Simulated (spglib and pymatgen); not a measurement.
Space group R-3m, hexagonal axes (No. 166); a = 3.9199 Å, b = 3.9199 Å, c = 22.5047 Å, α = 90.00°, β = 90.00°, γ = 120.00°

| atom | site | symmetry | x | y | z |
|---|---|---|---|---|---|
| Lu | 3a | -3m | 0.0000 | 0.0000 | 0.0000 |
| Tl | 3b | -3m | 0.0000 | 0.0000 | 0.5000 |
| S | 6c | 3m | 0.0000 | 0.0000 | 0.2689 |

In the conventional cell, repeated periodically, the Lu atom at (0.0000, 0.0000, 0.0000) of the first cell is replaced by Sc; no atom relaxes.

Task: What space group results, and how do the sites split?

Result: Trigonal, point group -3m (order 12, from 12), Pearson symbol hP12. Sites in one of the equivalent settings:

Space group P-3m1 (No. 164); a = 3.920 Å, b = 3.920 Å, c = 22.505 Å, α = 90.00°, β = 90.00°, γ = 120.00°

```
atom  site  symmetry       x       y       z
----  ----  --------  ------  ------  ------
Sc      1a      -3m.  0.0000  0.0000  0.0000
Tl      2d       3m.  0.3333  0.6667  0.1667
S       2c       3m.  0.0000  0.0000  0.2689
S       2d       3m.  0.6667  0.3333  0.0645
Lu      2d       3m.  0.6667  0.3333  0.3333
Tl      1b      -3m.  0.0000  0.0000  0.5000
S       2d       3m.  0.3333  0.6667  0.3978
```

Structure: Materials Project mp-1001604, relaxed with DFT. By spglib and pymatgen, symprec 0.01 Å.
